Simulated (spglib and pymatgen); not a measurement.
```cif
data_Br24Cs8Na4Sb4
_chemical_formula_sum 'Cs8 Na4 Sb4 Br24'
_space_group_name_H-M_alt 'Fm-3m'
_space_group_IT_number 225
_space_group_name_Hall '-F 4 2 3'
_cell_length_a 11.55341
_cell_length_b 11.55341
_cell_length_c 11.55341
_cell_angle_alpha 90.000
_cell_angle_beta 90.000
_cell_angle_gamma 90.000
loop_
_atom_site_label
_atom_site_type_symbol
_atom_site_symmetry_multiplicity
_atom_site_Wyckoff_symbol
_atom_site_fract_x
_atom_site_fract_y
_atom_site_fract_z
_atom_site_occupancy
Cs1 Cs 8 c 0.25000 0.25000 0.25000 1
Na1 Na 4 b 0.50000 0.50000 0.50000 1
Sb1 Sb 4 a 0.00000 0.00000 0.00000 1
Br1 Br 24 e 0.00000 0.00000 0.24421 1
```

**Question.** What layers does a cut along (111) meet, and what is the surface unit cell?

**Answer.** Surface mesh 8.169 Å × 8.169 Å, angle 120.0°, area 57.80 Å². The stacking repeats (up to a lateral shift) every 6.670 Å. Layers (atoms within 0.1 Å grouped), per mesh:

| layer | height (Å) | atoms | formal charge | gap to next (Å) |
|---|---|---|---|---|
| 1 | 0.03 | Cs Br3 | -2 | 1.64 |
| 2 | 1.67 | Sb | +3 | 1.64 |
| 3 | 3.31 | Br3 Cs | -2 | 1.70 |
| 4 | 5.00 | Na | +1 | 1.70 |

With formal charges Cs +1, Na +1, Sb +3, Br -1: every repeat unit of whole layers carries a dipole, Tasker type III (polar); the ideal cut needs charge compensation.

The structure is the DFT-relaxed one (GGA, GGA+U or r2SCAN) of Materials Project entry mp-1112142. Worked out with spglib and pymatgen to 0.01 Å.
